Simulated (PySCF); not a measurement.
Gas-phase reaction: 2 GeH2F2 + H2 + Ge2H6 → 4 GeH3F

Computed with PySCF and rigid-rotor harmonic-oscillator thermochemistry at 1 bar. † marks an energy on the PBE0/def2-TZVP geometry and frequencies. CCSD(T) freezes the core. All species are closed-shell singlets. Ge: all electrons, no relativistic terms. GeH2F2: computed as isolated molecules; such fragments, hydroxides, amides, oligomers or adducts are transient or little studied in the gas. CCSD(T) isn't extrapolated to the basis-set limit.

BLYP/def2-TZVP† gives ΔH°(298 K) = 45 kJ.

Problem. What do CCSD(T)/def2-TZVPP†, LDA/def2-TZVP†, ωB97X-V/def2-TZVP† give?

Solution. CCSD(T)/def2-TZVPP†: 54 kJ; LDA/def2-TZVP†: 65 kJ; ωB97X-V/def2-TZVP†: 47 kJ. For scale, ΔH°(298 K) is 45 kJ at this level, 50 kJ at ωB97M-V/def2-TZVP†, and runs from 19 to 65 kJ over the 19 levels computed.
